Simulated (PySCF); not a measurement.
Molecule: SMILES C[CH]([Mg][SH])C, singlet. Atoms near the plane z = 1.5 Å, at the CAM-B3LYP/def2-SVP optimised geometry (x, y, z in Å): Mg1 (-0.7, 0.6, 0.0), C2 (1.4, 0.6, 0.0), C4 (2.0, -0.8, 0.3), H5 (1.7, 1.3, 0.8), H9 (1.7, -1.2, 1.3), H10 (3.1, -0.7, 0.4), S12 (-3.0, 0.6, 0.0), H13 (-3.1, 1.5, 0.9).

Level of theory: CAM-B3LYP/def2-TZVP run with PySCF. The values are rescaled to run from 0 to 1.

```
|                           |
|                           |
|                           |
|                           |
|                           |
|                           |
|    .::..        .         |
|   .-==-:......::-:.       |
|  .-=+*+=-::::--=+=-.      |
|  :=+##*+=----=+**+=:.     |
| .:=*##*+==-===+*#*+-.     |
| .:=+##*++====++*#*+-.     |
| .:=+***++====+++*+=-:.    |
| .:=++**++=====++**+=-:.   |
|  :-=+++==----=+*##*+=-:   |
|  .:-===--:::-=*%@%#*+-:   |
|   .::::::...:=*%@%#+=-.   |
|     ....    .-+#%#*=-:    |
|              :=+++=-:.    |
|              .:---:.      |
|                ...        |
|                           |
|                           |
|                           |
|                           |
|                           |
|                           |
```
Scale: ten equal steps from 0.000 (start of ' ') to 1.00 (end of '@'), in the order ' .:-=+*#%@'; x runs from -5.50 to 5.50, y from -5.50 (bottom) to 5.50 (top).

**Question.** Which quantity is mapped?
(A) deformation density (molecule minus spherical neutral atoms)
(B) Laplacian of the electron density
(C) log10 of the electron density
(D) electrostatic potential

**Answer.** C, log10 of the electron density. In full: log10 of the electron density (e/bohr³), floored at −4.
